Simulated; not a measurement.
A set of cells, compared by their volume per atom.

Cell A: MgH2 (rutile, P4₂/mnm), 6 atoms in the cell, k-point mesh 12×8×8 on the run's own vectors.
```yaml
crystal:
  lattice:
    - [0.00000, 0.00000, 3.01336]
    - [4.51666, 0.00000, 0.00000]
    - [0.00000, 4.51666, 0.00000]
  atoms:
    - { symbol: Mg, position: [0.00000, 0.00000, 0.00000] }
    - { symbol: Mg, position: [0.50000, 0.50000, 0.50000] }
    - { symbol: H, position: [0.00000, 0.30465, 0.30465] }
    - { symbol: H, position: [0.50000, 0.19535, 0.80465] }
    - { symbol: H, position: [0.00000, 0.69535, 0.69535] }
    - { symbol: H, position: [0.50000, 0.80465, 0.19535] }
```

Cell B: MgH2 (Pbcn), 12 atoms in the cell; this is a cell whose start was taken from, or built on, an entry of a structure database, and that this text hasn't matched to a measured one, k-point mesh 8×8×6 on the run's own vectors.
```
CELL_PARAMETERS angstrom
     -4.50666     0.00000     0.00000
      0.00000     0.00000    -4.92646
      0.00000    -5.44125     0.00000
ATOMIC_POSITIONS crystal
  Mg 0.50000 0.25000 0.16716
  Mg 0.50000 0.75000 0.83284
  Mg 0.00000 0.75000 0.33284
  Mg 0.00000 0.25000 0.66716
  H  0.27190 0.58041 0.10969
  H  0.72810 0.41959 0.89031
  H  0.22810 0.08041 0.39031
  H  0.77190 0.91959 0.60969
  H  0.77190 0.41959 0.39031
  H  0.22810 0.58041 0.60969
  H  0.72810 0.91959 0.10969
  H  0.27190 0.08041 0.89031
```

Computed with an electronic-structure code (plane waves, PAW), the program's default PAW set. Each column's cells are at rest at that level. No structure search was made; lower ones may exist. The meshes named are those of the closing points.

Values (Å³):

```
system    PBE  r2SCAN (own geometry)
------  -----  ---------------------
A       10.25                  10.05
B       10.07                   9.88
```

With PBE the value of A exceeds that of B by 0.18 Å³. With r2SCAN (own geometry) the value of A exceeds that of B by 0.17 Å³.

The program is a first-principles code.
